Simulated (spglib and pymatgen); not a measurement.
Space group Cmmm (No. 65); a = 5.349 Å, b = 12.868 Å, c = 5.354 Å, α = β = γ = 90.00°

| atom | site | symmetry | x | y | z |
|---|---|---|---|---|---|
| Li | 2b | mmm | 0.0000 | 0.5000 | 0.0000 |
| La | 4j | m2m | 0.5000 | 0.1367 | 0.5000 |
| La | 4i | m2m | 0.0000 | 0.1376 | 0.0000 |
| Ni | 2d | mmm | 0.5000 | 0.5000 | 0.5000 |
| O | 4j | m2m | 0.5000 | 0.3231 | 0.5000 |
| O | 4i | m2m | 0.0000 | 0.3195 | 0.0000 |
| O | 8o | .m. | 0.2456 | 0.0000 | 0.2566 |

The cell is strained by -2 % along [010]; perpendicular directions and fractional coordinates are kept.

Question: What space group results, and how do the sites split?

Answer: Orthorhombic, point group mmm (order 8, from 8), Pearson symbol oS28. Sites in one of the equivalent settings:

Space group Cmmm (No. 65); a = 5.349 Å, b = 12.610 Å, c = 5.354 Å, α = β = γ = 90.00°

| atom | site | symmetry | x | y | z |
|---|---|---|---|---|---|
| Li | 2b | mmm | 0.0000 | 0.5000 | 0.0000 |
| La | 4j | m2m | 0.5000 | 0.1367 | 0.5000 |
| La | 4i | m2m | 0.0000 | 0.1376 | 0.0000 |
| Ni | 2d | mmm | 0.5000 | 0.5000 | 0.5000 |
| O | 4j | m2m | 0.5000 | 0.3231 | 0.5000 |
| O | 4i | m2m | 0.0000 | 0.3195 | 0.0000 |
| O | 8o | .m. | 0.2456 | 0.0000 | 0.2566 |

The structure is the DFT-relaxed one (GGA, GGA+U or r2SCAN) of Materials Project entry mp-19445. By spglib and pymatgen, symprec 0.01 Å.
